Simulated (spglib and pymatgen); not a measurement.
The cell below is in an arbitrary setting: basis, origin, orientation and order of atoms are not standard.

```
CELL_PARAMETERS angstrom
     -1.93094     1.93094    14.30472
     -3.86188     0.00000    28.60944
      0.00000     0.00000    28.60944
ATOMIC_POSITIONS crystal
  Eu 0.24247 0.02574 0.83995
  Eu 0.24247 0.02574 0.99095
  Na 0.24247 0.02574 0.70415
  Na 0.24247 0.02574 0.12675
  O  0.24247 0.52574 0.91545
  O  0.24247 0.52574 0.28285
  O  0.24247 0.02574 0.48305
  O  0.24247 0.52574 0.04805
  O  0.24247 0.52574 0.41545
  O  0.24247 0.52574 0.54805
  O  0.24247 0.52574 0.78285
  O  0.24247 0.02574 0.34785
  O  0.24247 0.02574 0.62365
  O  0.24247 0.02574 0.20725
  Ti 0.24247 0.02574 0.56205
  Ti 0.24247 0.02574 0.26885
  Ti 0.24247 0.02574 0.41545
```

Task: Determine the space group and list the independent atoms.

Result: Tetragonal, point group 4/mmm, Pearson symbol tI34; the primitive cell holds 17 atoms. Sites, in one of the equivalent choices of origin:

Space group I4/mmm (No. 139); a = b = 3.8619 Å, c = 28.6094 Å, α = β = γ = 90.00°

```json
[
 {"atom": "Na", "site": "4e", "symmetry": "4mm", "x": "0.0000", "y": "0.0000", "z": "0.2887"},
 {"atom": "Eu", "site": "4e", "symmetry": "4mm", "x": "0.0000", "y": "0.0000", "z": "0.4245"},
 {"atom": "Ti", "site": "4e", "symmetry": "4mm", "x": "0.0000", "y": "0.0000", "z": "0.1466"},
 {"atom": "Ti", "site": "2a", "symmetry": "4/mmm", "x": "0.0000", "y": "0.0000", "z": "0.0000"},
 {"atom": "O", "site": "8g", "symmetry": "2mm.", "x": "0.0000", "y": "0.5000", "z": "0.1326"},
 {"atom": "O", "site": "4e", "symmetry": "4mm", "x": "0.0000", "y": "0.0000", "z": "0.2082"},
 {"atom": "O", "site": "4e", "symmetry": "4mm", "x": "0.0000", "y": "0.0000", "z": "0.0676"},
 {"atom": "O", "site": "4c", "symmetry": "mmm.", "x": "0.0000", "y": "0.5000", "z": "0.0000"}
]
```

Structure: Materials Project mp-14996, relaxed with DFT. Analysis: spglib and pymatgen, 0.01 Å.
